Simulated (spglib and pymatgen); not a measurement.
# K2SeO4 structure problem

The cell below is in an arbitrary setting: basis, origin, orientation and order of atoms are not standard.

```
CELL_PARAMETERS angstrom
     -7.61983     0.00000   -10.41087
      0.00000     5.96882   -10.41087
      0.00000    -5.96882     0.00000
ATOMIC_POSITIONS crystal
  K  0.58685 0.30196 0.04534
  K  0.09029 0.29852 0.54190
  K  0.75284 0.76119 0.50457
  K  0.92430 0.08973 0.33311
  K  0.25284 0.92181 0.66519
  K  0.59029 0.70958 0.95296
  K  0.42430 0.25035 0.49373
  K  0.08685 0.71302 0.45640
  O  0.37831 0.05751 0.02710
  O  0.90126 0.12921 0.87259
  O  0.77588 0.75459 0.99797
  O  0.58264 0.44071 0.68409
  O  0.09450 0.42885 0.17223
  O  0.87831 0.37455 0.34414
  O  0.79883 0.95403 0.97120
  O  0.08264 0.58269 0.82607
  O  0.79883 0.95403 0.42362
  O  0.29883 0.63699 0.10658
  O  0.29883 0.63699 0.65416
  O  0.59450 0.57083 0.31421
  O  0.37831 0.05751 0.57468
  O  0.27588 0.88233 0.12571
  O  0.87831 0.37455 0.89172
  O  0.40126 0.25695 0.00033
  Se 0.86711 0.80842 0.05180
  Se 0.81003 0.36550 0.10888
  Se 0.31003 0.20312 0.94650
  Se 0.36711 0.64604 0.88942
```

### Question
Reduce this cell to its standard setting and name the space group.

### Answer
Orthorhombic, point group mmm, Pearson symbol oP28; the primitive cell holds 28 atoms. Sites, in one of the equivalent choices of origin:

Space group Pnma (No. 62); a = 7.620 Å, b = 5.969 Å, c = 10.411 Å, α = 90.00°, β = 90.00°, γ = 90.00°

| atom | site | symmetry | x | y | z |
|---|---|---|---|---|---|
| K | 4c | .m. | 0.0017 | 0.2500 | 0.7055 |
| K | 4c | .m. | 0.3357 | 0.2500 | 0.4197 |
| Se | 4c | .m. | 0.2785 | 0.2500 | 0.0812 |
| O | 4c | .m. | 0.4941 | 0.2500 | 0.0710 |
| O | 4c | .m. | 0.1873 | 0.2500 | 0.9361 |
| O | 8d | 1 | 0.2103 | 0.0238 | 0.1585 |

Coordinates from mp-5226 of the Materials Project (computed, not measured). Worked out with spglib and pymatgen to 0.01 Å.
